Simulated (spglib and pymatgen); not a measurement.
```cif
data_Ca16P20Pd20
_chemical_formula_sum 'Ca16 P20 Pd20'
_space_group_name_H-M_alt 'Cmcm'
_space_group_IT_number 63
_space_group_name_Hall '-C 2c 2'
_cell_length_a 4.13507
_cell_length_b 31.18792
_cell_length_c 8.26350
_cell_angle_alpha 90.000
_cell_angle_beta 90.000
_cell_angle_gamma 90.000
loop_
_atom_site_label
_atom_site_type_symbol
_atom_site_symmetry_multiplicity
_atom_site_Wyckoff_symbol
_atom_site_fract_x
_atom_site_fract_y
_atom_site_fract_z
_atom_site_occupancy
Ca1 Ca 8 f 0.00000 0.19390 0.00530 1
Ca2 Ca 8 f 0.00000 0.57960 0.00140 1
P1 P 4 c 0.00000 0.27090 0.25000 1
P2 P 4 c 0.00000 0.04440 0.25000 1
P3 P 4 c 0.00000 0.04550 0.75000 1
P4 P 4 c 0.00000 0.34230 0.25000 1
P5 P 4 c 0.00000 0.65720 0.25000 1
Pd1 Pd 4 c 0.00000 0.73440 0.25000 1
Pd2 Pd 4 a 0.00000 0.00000 0.00000 1
Pd3 Pd 4 c 0.00000 0.12120 0.75000 1
Pd4 Pd 4 c 0.00000 0.11960 0.25000 1
Pd5 Pd 4 c 0.00000 0.49990 0.25000 1
```

Question: List the strongest reflections for Cu Kα radiation (λ = 1.54184 Å).

Answer: Simulated powder pattern, Cu Kα, λ = 1.54184 Å (kinematic, ideal powder, no thermal factors, no anomalous dispersion; the 30 strongest lines at most, above 1 %, up to 2θ = 90°):

```
2θ (°)   d (Å)  I/Imax (%)       hkl
------  ------  ----------  --------
5.67    15.594          38     (020)
11.35    7.797         7.3     (040)
21.51    4.132          21     (002)
21.68    4.099         6.4     (110)
22.81    3.898          21     (080)
28.62    3.119         4.1  (0 10 0)
29.47    3.031         5.3     (170)
31.55    2.836          25     (082)
31.80    2.814         5.7     (132)
33.87    2.647         100     (152)
36.08    2.489         5.3  (0 10 2)
40.37    2.234         3.8     (192)
43.62    2.075          23  (1 13 0)
43.79    2.068          23     (200)
43.82    2.066          23     (004)
44.52    2.035         6.8  (1 11 2)
46.59    1.949         3.8  (0 16 0)
49.13    1.854          22  (1 13 2)
49.28    1.849         4.2     (202)
49.93    1.827         5.1     (280)
49.96    1.825         5.1     (084)
54.96    1.671         9.5     (282)
63.55    1.464          14  (1 13 4)
63.68    1.461          14     (204)
68.58    1.368         3.8     (284)
71.22    1.324         8.8  (1 21 2)
74.09    1.280         8.9     (352)
74.14    1.279         8.9     (156)
84.36    1.148         4.6  (3 13 2)
84.42    1.148         4.6  (1 13 6)
```

The structure is the DFT-relaxed one (GGA, GGA+U or r2SCAN) of Materials Project entry mp-28925. Analysis: spglib and pymatgen, 0.01 Å.
